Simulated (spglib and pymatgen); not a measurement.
SrHfO3 in Pnma

Space group Pnma (No. 62); a = 5.7770 Å, b = 8.1407 Å, c = 5.7605 Å, α = β = γ = 90.00°

```json
[
 {"atom": "Sr", "site": "4c", "symmetry": ".m.", "x": "0.0244", "y": "0.2500", "z": "0.9948"},
 {"atom": "Hf", "site": "4b", "symmetry": "-1", "x": "0.0000", "y": "0.0000", "z": "0.5000"},
 {"atom": "O", "site": "8d", "symmetry": "1", "x": "0.2193", "y": "0.5348", "z": "0.2193"},
 {"atom": "O", "site": "4c", "symmetry": ".m.", "x": "0.4866", "y": "0.2500", "z": "0.0663"}
]
```

### Question
Do the factor-group analysis of the Γ-point phonons.

### Answer
Point group mmm, 20 atoms in the primitive cell, 60 modes. Γ = 7Ag + 5B1g + 7B2g + 5B3g + 8Au + 10B1u + 8B2u + 10B3u. Acoustic: B1u + B2u + B3u. IR active: 9B1u + 7B2u + 9B3u. Raman active: 7Ag + 5B1g + 7B2g + 5B3g. Silent: 8Au. (Labels as in phonopy's character tables, standard setting.)

### Question
Can this crystal be polar, piezoelectric or chiral, and how many independent tensor components has it?

### Answer
| Quantity | Value |
|---|---|
| Point group | mmm |
| Centre of inversion | yes |
| Chiral (Sohncke) group | no |
| Spontaneous polarisation | forbidden |
| Dielectric tensor | 3 independent; non-zero ε11, ε22, ε33 |
| Piezoelectric tensor | all zero |
| Elastic tensor | 9 independent; non-zero C11, C12, C13, C22, C23, C33, C44, C55, C66 |

(Cartesian frame: a along x, b in the xy plane; Voigt indices.)

Structure: Materials Project mp-3378, relaxed with DFT. (spglib and pymatgen; tolerance 0.01 Å.)
